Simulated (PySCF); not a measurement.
Lewis adducts of Ga(CH3)3. All species are isolated molecules in the gas phase. One relaxed conformer stands for each flexible species; it need not be the lowest. Strings in code marks are SMILES.

Level of theory: PySCF with PBE-D3(BJ)/def2-TZVP // PBE0-D3(BJ)/def2-SVP. Excitations are Tamm–Dancoff values on a coarser integration grid. The basis has no diffuse functions, so Rydberg states are missing or too high.

| species | T1 excitation (TDA) (eV) | LUMO (eV) | S1 oscillator strength | S1–T1 gap (TDA) (eV) |
|---|---|---|---|---|
| free base NH3 (`N`) | – | – | – | – |
| adduct with H2O | 4.63 | -1.05 | 0.007 | 0.08 |
| free base O(CH3)2 (`COC`) | 6.25 | – | 0.058 | 0.23 |
| adduct with CO ([Ga(CH3)3(CO)]) | – | -2.78 | 0.000 | – |
| adduct with pyridine | 2.60 | -2.72 | 0.002 | 0.13 |
| free base NCH (`C#N`) | – | -0.93 | 0.000 | – |
| adduct with CH3CN | – | -1.39 | 0.000 | – |
| free base CH3CN | – | -0.27 | 0.000 | – |
| free base H2S (`S`) | – | -0.48 | – | – |
| adduct with CH3OH ([Ga(CH3)3(CH3OH)]) | 4.86 | -0.70 | 0.009 | 0.08 |
| free base CH3OH (`OC`) | 6.16 | – | 0.001 | 0.35 |
| adduct with S(CH3)2 ([Ga(CH3)3(S(CH3)2)]) | 4.94 | -0.69 | 0.004 | 0.04 |
